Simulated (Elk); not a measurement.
**Does EuNbTe3 carry moments in Elk?**

Wanted: the moments of EuNbTe3 and the energy gained by spin polarisation.

Calculated with Elk 11.2.3 (patched build); PBE; all-electron APW+lo, Dirac cores, scalar-relativistic bands.

**1. The starting structure**

Symmetry: Pm-3m, No. 221, cubic system. Conventional cell: a = 4.454 Å, b = 4.454 Å, c = 4.454 Å, α = 90.00°, β = 90.00°, γ = 90.00°. Nearest to Eu lie 12 Te at 3.15 Å. Nearest to Nb lie 6 Te at 2.23 Å. Te has 2 Nb at 2.23 Å and 4 Eu at 3.15 Å and 8 Te at 3.15 Å nearest. invented: EuNbO3 (Pm-3m) with Te for O. Farther neighbours and most contacts between anions are not listed.

The cell is a made-up one and need not be a known phase.

The Nb–Te (2.23 Å) distance is far shorter than such contacts usually are: the cell is unrelaxed and compressed, and its state need not be the compound's.

**2. Order 1, typed as ferro +**

The parallel start comes first: it fits the smallest cell, keeps the most symmetry and shows whether parallel moments form.

Moments are seeded by fields in the spheres (the last three columns under atoms), set against the wanted direction and reduced each loop.

Contents of elk.in:

```
tasks
  0
  33
  73

xctype
  20

rgkmax
  7.0

nempty
  14

swidth
  0.003

reducebf
  0.6

epsengy
  1e-05

maxscl
  100

lmaxi
  2

spinpol
  .true.

sppath
  './'

avec
  8.41595765698 0.00000000000 0.00000000000
  0.00000000000 8.41595765698 0.00000000000
  0.00000000000 0.00000000000 8.41595765698

atoms
  3
  'Eu.in'
  1
  0.5000000000 0.5000000000 0.5000000000   0.000000 0.000000 -0.375000
  'Nb.in'
  1
  0.0000000000 0.0000000000 0.0000000000   0.000000 0.000000 0.000000
  'Te.in'
  3
  0.5000000000 0.0000000000 0.0000000000   0.000000 0.000000 0.000000
  0.0000000000 0.5000000000 0.0000000000   0.000000 0.000000 0.000000
  0.0000000000 0.0000000000 0.5000000000   0.000000 0.000000 0.000000

ngridk
  4 4 4

plot3d
  0 0 0
  1 0 0
  0 1 0
  0 0 1
  23 23 23
```

The run is started by

```sh
OMP_NUM_THREADS=4 elk
```

Numbers of over 12 decimals in the logs are rounded to 6 here.

Output:

```text
Warning(linengy): could not find 1 linearisation energies in s.c. loop 1
Warning(linengy): could not find 1 linearisation energies in s.c. loop 2
Warning(linengy): could not find 1 linearisation energies in s.c. loop 3
Warning(linengy): could not find 1 linearisation energies in s.c. loop 4
Warning(linengy): could not find 1 linearisation energies in s.c. loop 5
Warning(linengy): could not find 1 linearisation energies in s.c. loop 6
Warning(linengy): could not find 1 linearisation energies in s.c. loop 7
Warning(linengy): could not find 1 linearisation energies in s.c. loop 8
Warning(linengy): could not find 1 linearisation energies in s.c. loop 9
Warning(linengy): could not find 1 linearisation energies in s.c. loop 10
Warning(linengy): could not find 1 linearisation energies in s.c. loop 11
Warning(linengy): could not find 1 linearisation energies in s.c. loop 12
Warning(linengy): could not find 1 linearisation energies in s.c. loop 13
Warning(linengy): could not find 1 linearisation energies in s.c. loop 14
Warning(linengy): could not find 1 linearisation energies in s.c. loop 15
Warning(linengy): could not find 1 linearisation energies in s.c. loop 16
Warning(linengy): could not find 1 linearisation energies in s.c. loop 17
Warning(linengy): could not find 1 linearisation energies in s.c. loop 18
Warning(linengy): could not find 1 linearisation energies in s.c. loop 19
Warning(linengy): could not find 1 linearisation energies in s.c. loop 20
Warning(linengy): could not find 1 linearisation energies in s.c. loop 21
Warning(linengy): could not find 1 linearisation energies in s.c. loop 22
Warning(linengy): could not find 1 linearisation energies in s.c. loop 23
Warning(linengy): could not find 1 linearisation energies in s.c. loop 24
Warning(linengy): could not find 1 linearisation energies in s.c. loop 25
Warning(linengy): could not find 1 linearisation energies in s.c. loop 26
Warning(linengy): could not find 1 linearisation energies in s.c. loop 27
Warning(linengy): could not find 1 linearisation energies in s.c. loop 28
Warning(gndstate): core states of species 3 leak from the muffin-tin :   0.7490165752E-02

--- INFO.OUT ---
┌─────────────────────────┐
│ Elk code version 11.2.3 │
└─────────────────────────┘

All units are atomic (Hartree, Bohr, etc.)

┌─────────────────────────────────────────────────┐
│ Ground-state run starting from atomic densities │
└─────────────────────────────────────────────────┘

Lattice vectors :
   8.415957657       0.000000000       0.000000000
   0.000000000       8.415957657       0.000000000
   0.000000000       0.000000000       8.415957657

Reciprocal lattice vectors :
  0.7465799572       0.000000000       0.000000000
   0.000000000      0.7465799572       0.000000000
   0.000000000       0.000000000      0.7465799572

Unit cell volume      :    596.0883380
Brillouin zone volume :   0.4161299553

Muffin-tin inner radius fraction :   0.1000000000E-01

Nuclei treated as point charges

Species : 1 (Eu)
 parameters loaded from : Eu.in
 name : europium
 nuclear charge    :   -63.00000000
 electronic charge :    63.00000000
 atomic mass :    277013.4259
 muffin-tin radius :    2.800000000
 number of radial points in muffin-tin :   1393
 inner part over the whole radius :   0.9899008687E-02
 number on inner part of muffin-tin    :    997
 approximate nuclear radius :   0.9548609764E-04
 number of mesh points to nuclear radius :    510
 atomic positions (lattice), magnetic fields (Cartesian) :
  1 :   0.00000000  0.00000000  0.00000000    0.00000000  0.00000000 -0.37500000

Species : 2 (Nb)
 parameters loaded from : Nb.in
 name : niobium
 nuclear charge    :   -41.00000000
 electronic charge :    41.00000000
 atomic mass :    169357.9704
 muffin-tin radius :    2.078989414
 number of radial points in muffin-tin :   1193
 inner part over the whole radius :   0.9920638989E-02
 number on inner part of muffin-tin    :    843
 approximate nuclear radius :   0.8268951942E-04
 number of mesh points to nuclear radius :    424
 atomic positions (lattice), magnetic fields (Cartesian) :
  1 :   0.50000000  0.50000000  0.50000000    0.00000000  0.00000000  0.00000000

Species : 3 (Te)
 parameters loaded from : Te.in
 name : tellurium
 nuclear charge    :   -52.00000000
 electronic charge :    52.00000000
 atomic mass :    232600.5708
 muffin-tin radius :    2.078989414
 number of radial points in muffin-tin :   1193
 inner part over the whole radius :   0.9969834487E-02
 number on inner part of muffin-tin    :    846
 approximate nuclear radius :   0.8944870508E-04
 number of mesh points to nuclear radius :    436
 atomic positions (lattice), magnetic fields (Cartesian) :
  1 :   0.00000000  0.50000000  0.50000000    0.00000000  0.00000000  0.00000000
  2 :   0.50000000  0.00000000  0.50000000    0.00000000  0.00000000  0.00000000
  3 :   0.50000000  0.50000000  0.00000000    0.00000000  0.00000000  0.00000000

Total number of atoms per unit cell :    5
Total muffin-tin volume :    242.5108764
 ratio of muffin-tin to unit cell volume :   0.4068371431

Spin treatment :
 spin-polarised
 global magnetic field (Cartesian) :    0.000000000       0.000000000       0.000000000
 collinear magnetisation in z-direction

Number of Bravais lattice symmetries :   48
Number of crystal symmetries         :   48
Crystal has inversion symmetry
Real symmetric eigensolver will be used

k-point grid :      4     4     4
k-point offset :    0.000000000       0.000000000       0.000000000
k-point set is reduced with full crystal symmetry group
Total number of k-points :       10

Muffin-tin radius times maximum |G+k| :    7.000000000
 using average radius
Maximum |G+k| for APW functions       :    3.148626603
Maximum (1/2)|G+k|²                   :    4.956924744
Maximum |G| for potential and density :    12.00000000
Constant for pseudocharge density :    8
 order of it for each species :   15  15  15
 order of it for pair densities of each species (exact exchange by exxq0 0: 15) :   15   8   8
Radial integration step length :    1

G-vector grid sizes :     35    35    35
Number of G-vectors :    17365

Maximum angular momentum used for
 APW functions            :    8
 outer part of muffin-tin :    6
 inner part of muffin-tin :    2

Total nuclear charge    :   -260.0000000
Total core charge       :    182.0000000
Total valence charge    :    78.00000000
Total excess charge     :    0.000000000
Total electronic charge :    260.0000000

Effective Wigner radius, rₛ :   0.8179929412

Number of empty states         :     70
Total number of valence states :    220
Total number of core states    :    182

Third-order local-orbitals added for an l without core states : T
[...]
atom 2                    :  -0.2562624151E-01
   atom 3                    :  -0.2562624151E-01
 total in muffin-tins        :    1.778653237
 total moment                :    1.887748696

┌─────────────────┐
│ Loop number : 2 │
└─────────────────┘

Energies :
 Fermi                       :     0.450277
 sum of occupied eigenvalues :     -21288.801162531
 electron kinetic            :      37279.037964761
 core electron kinetic       :      36545.845158222
 Coulomb                     :     -71455.900589775
 Coulomb potential           :     -57465.593162028
 nuclear-nuclear             :     -3880.5879440705
 electron-nuclear            :     -77774.601959877
 Hartree                     :      10199.289314172
 Madelung                    :     -42723.104008761
 xc potential                :     -1101.9382081925
 xc effective B-field        :    -0.218434
 external B-field            :      0.000000
 exchange                    :     -875.24528701567
 correlation                 :     -14.382494024595
 electron entropic           :    -0.12012463195102E-01
 total energy                :     -35066.502418517
 (external B-field energy excluded from total)

Density of states at Fermi energy :    439.9388024
 (states/Hartree/unit cell)

Estimated indirect band gap :   0.6717836205E-03
 from k-point 5 to k-point 1
Estimated direct band gap   :   0.1545203674E-02
 at k-point 2

Charges :
 core                        :    182.0000000
 valence                     :    78.00000000
 interstitial                :    15.24372728
 muffin-tins (core leakage)
  species : 1 (Eu)
   atom 1                    :    58.85093082     (  0.1917221618E-04)
  species : 2 (Nb)
   atom 1                    :    39.95783900     (  0.5421581522E-04)
  species : 3 (Te)
   atom 1                    :    48.64916764     (  0.7724015027E-02)
   atom 2                    :    48.64916764     (  0.7724015027E-02)
   atom 3                    :    48.64916764     (  0.7724015027E-02)
 total in muffin-tins        :    244.7562727
 total calculated charge     :    259.9760169
 total charge                :    260.0000000
 error                       :   0.2398308629E-01

Moments :
 interstitial                :   0.1992315308
 muffin-tins
  species : 1 (Eu)
   atom 1                    :    4.104114670
  species : 2 (Nb)
   atom 1                    :   0.5747706034E-01
  species : 3 (Te)
   atom 1                    :   0.1740500160E-02
   atom 2                    :   0.1740500160E-02
   atom 3                    :   0.1740500160E-02
 total in muffin-tins        :    4.166813231
 total moment                :    4.366044762

RMS change in Kohn-Sham potential (target) :    2.214527551     (  0.1000000000E-05)
Absolute change in total energy (target)   :    8.981940893     (  0.1000000000E-04)

[... loops 3 to 26 left out ...]

┌──────────────────┐
│ Loop number : 27 │
└──────────────────┘

Energies :
 Fermi                       :     0.582211
 sum of occupied eigenvalues :     -21250.736329063
 electron kinetic            :      37325.106576782
 core electron kinetic       :      36546.131234535
 Coulomb                     :     -71495.456767840
 Coulomb potential           :     -57410.346872495
 nuclear-nuclear             :     -3880.5879440705
 electron-nuclear            :     -77908.914373946
 Hartree                     :      10294.045550177
 Madelung                    :     -42790.283331593
 xc potential                :     -1164.9085449185
 xc effective B-field        :    -0.587488
 external B-field            :      0.000000
 exchange                    :     -878.28166722436
 correlation                 :     -14.382739883631
 electron entropic           :    -0.30603890289819E-02
 total energy                :     -35063.017658555
 (external B-field energy excluded from total)

Density of states at Fermi energy :    103.3047546
 (states/Hartree/unit cell)

Estimated indirect band gap :   0.3984168189E-02
 from k-point 7 to k-point 7
Estimated direct band gap   :   0.3984168189E-02
 at k-point 7

Charges :
 core                        :    182.0000000
 valence                     :    78.00000000
 interstitial                :    14.14255749
 muffin-tins (core leakage)
  species : 1 (Eu)
   atom 1                    :    61.45219015     (  0.1863226286E-04)
  species : 2 (Nb)
   atom 1                    :    38.73919419     (  0.5343347878E-04)
  species : 3 (Te)
   atom 1                    :    48.55535272     (  0.7490165758E-02)
   atom 2                    :    48.55535272     (  0.7490165758E-02)
   atom 3                    :    48.55535272     (  0.7490165758E-02)
 total in muffin-tins        :    245.8574425
 total calculated charge     :    259.9768477
 total charge                :    260.0000000
 error                       :   0.2315225094E-01

Moments :
 interstitial                :   0.1811969292
 muffin-tins
  species : 1 (Eu)
   atom 1                    :    6.796666584
  species : 2 (Nb)
   atom 1                    :   0.4444852186E-01
  species : 3 (Te)
   atom 1                    :  -0.3335108491E-02
   atom 2                    :  -0.3335108491E-02
   atom 3                    :  -0.3335108491E-02
 total in muffin-tins        :    6.831109781
 total moment                :    7.012306710

RMS change in Kohn-Sham potential (target) :   0.7831209072E-07 (  0.1000000000E-05)
Absolute change in total energy (target)   :   0.7435693988E-05 (  0.1000000000E-04)

Convergence targets achieved

┌──────────────────┐
│ Loop number : 28 │
└──────────────────┘

Energies :
 Fermi                       :     0.582211
 sum of occupied eigenvalues :     -21250.736327387
 electron kinetic            :      37325.106573417
 core electron kinetic       :      36546.131234671
 Coulomb                     :     -71495.456763626
 Coulomb potential           :     -57410.346875666
 nuclear-nuclear             :     -3880.5879440705
 electron-nuclear            :     -77908.914362301
 Hartree                     :      10294.045542746
 Madelung                    :     -42790.283325793
 xc potential                :     -1164.9085368506
 xc effective B-field        :    -0.587488
 external B-field            :      0.000000
 exchange                    :     -878.28166697144
 correlation                 :     -14.382739886939
 electron entropic           :    -0.30603864613976E-02
 total energy                :     -35063.017657453
 (external B-field energy excluded from total)

Density of states at Fermi energy :    103.3045873
 (states/Hartree/unit cell)

Estimated indirect band gap :   0.3984217117E-02
 from k-point 7 to k-point 7
Estimated direct band gap   :   0.3984217117E-02
 at k-point 7

Charges :
 core                        :    182.0000000
 valence                     :    78.00000000
 interstitial                :    14.14255754
 muffin-tins (core leakage)
  species : 1 (Eu)
   atom 1                    :    61.45218990     (  0.1863226414E-04)
  species : 2 (Nb)
   atom 1                    :    38.73919441     (  0.5343347813E-04)
  species : 3 (Te)
   atom 1                    :    48.55535272     (  0.7490165752E-02)
   atom 2                    :    48.55535272     (  0.7490165752E-02)
   atom 3                    :    48.55535272     (  0.7490165752E-02)
 total in muffin-tins        :    245.8574425
 total calculated charge     :    259.9768477
 total charge                :    260.0000000
 error                       :   0.2315225104E-01

Moments :
 interstitial                :   0.1811984725
 muffin-tins
  species : 1 (Eu)
   atom 1                    :    6.796666018
  species : 2 (Nb)
   atom 1                    :   0.4445161825E-01
  species : 3 (Te)
   atom 1                    :  -0.3334878822E-02
   atom 2                    :  -0.3334878822E-02
   atom 3                    :  -0.3334878822E-02
 total in muffin-tins        :    6.831113000
 total moment                :    7.012311472

┌──────────────────────────────┐
│ Self-consistent loop stopped │
└──────────────────────────────┘

Warning : core states of species 3 leak from the muffin-tin :   0.7490165752E-02

Wrote STATE.OUT
```

Wall time 2.6 min (4 threads of Arm Neoverse V1, shared host); peak memory 0.54 GiB; 8.9 min of CPU time.

Spin moment in the muffin-tin sphere by atom:

| atom | spin moment in the muffin-tin sphere (μB) |
| --- | --- |
| Eu1 | 6.80 |
| Nb2 | 0.04 |
| Te3 | 0.00 |
| Te4 | 0.00 |
| Te5 | 0.00 |

Read from the output:

* density of states at the Fermi level: 3.796 states/eV/cell
* moment between the spheres: 0.1812 μB
* magnetization: 7.012 μB
* final state: ferromagnetic

After 28 cycles the largest moment stands at 6.80 μB.

(Continued in part 2 of 3.)

[Logs and program files are shortened in this print: banners, set-up blocks, solver, clock and traceback lines can be left out without a mark of their own.]

[Logs are printed without paths, hosts, clocks, repeated set-up lines and the standing remarks that a program may print on its own settings, such as how far it seeks lower states.]

[Hosts, paths, dates, database ids (printed as entryN), source tags and the programs' standing remarks are cut or masked in the printed files.]

[Where a cell is said to come from a database of computed structures, the database is the Materials Project.]
